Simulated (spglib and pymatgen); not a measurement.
# Dy₃Si₂Ni in Pnma

```cif
data_Dy12Ni4Si8
_chemical_formula_sum 'Dy12 Si8 Ni4'
_space_group_name_H-M_alt 'Pnma'
_space_group_IT_number 62
_space_group_name_Hall '-P 2ac 2n'
_cell_length_a 11.25725
_cell_length_b 4.10101
_cell_length_c 11.24426
_cell_angle_alpha 90.000
_cell_angle_beta 90.000
_cell_angle_gamma 90.000
loop_
_atom_site_label
_atom_site_type_symbol
_atom_site_symmetry_multiplicity
_atom_site_Wyckoff_symbol
_atom_site_fract_x
_atom_site_fract_y
_atom_site_fract_z
_atom_site_occupancy
Dy1 Dy 4 c 0.38226 0.25000 0.44247 1
Dy2 Dy 4 c 0.05973 0.25000 0.37482 1
Dy3 Dy 4 c 0.21537 0.25000 0.69679 1
Si1 Si 4 c 0.02510 0.75000 0.18639 1
Si2 Si 4 c 0.30250 0.25000 0.00657 1
Ni1 Ni 4 c 0.12901 0.25000 0.13513 1
```

**Question.** How many optical modes are there at Γ, of which symmetry, and which show in IR and Raman spectra?

**Answer.** Point group mmm, 24 atoms in the primitive cell, 72 modes. Γ = 12Ag + 6B1g + 12B2g + 6B3g + 6Au + 12B1u + 6B2u + 12B3u. Acoustic: B1u + B2u + B3u. IR active: 11B1u + 5B2u + 11B3u. Raman active: 12Ag + 6B1g + 12B2g + 6B3g. Silent: 6Au. (Labels as in phonopy's character tables, standard setting.)

**Question.** Which tensor components does the point group allow?

**Answer.** 
```
Item                                                                                    Value
------------------------  -------------------------------------------------------------------
Point group                                                                               mmm
Centre of inversion                                                                       yes
Chiral (Sohncke) group                                                                     no
Spontaneous polarisation                                                            forbidden
Dielectric tensor                                       3 independent; non-zero ε11, ε22, ε33
Piezoelectric tensor                                                                 all zero
Elastic tensor            9 independent; non-zero C11, C12, C13, C22, C23, C33, C44, C55, C66
```

(Cartesian frame: a along x, b in the xy plane; Voigt indices.)

The structure is the DFT-relaxed one (GGA, GGA+U or r2SCAN) of Materials Project entry mp-1192305. By spglib and pymatgen, symprec 0.01 Å.
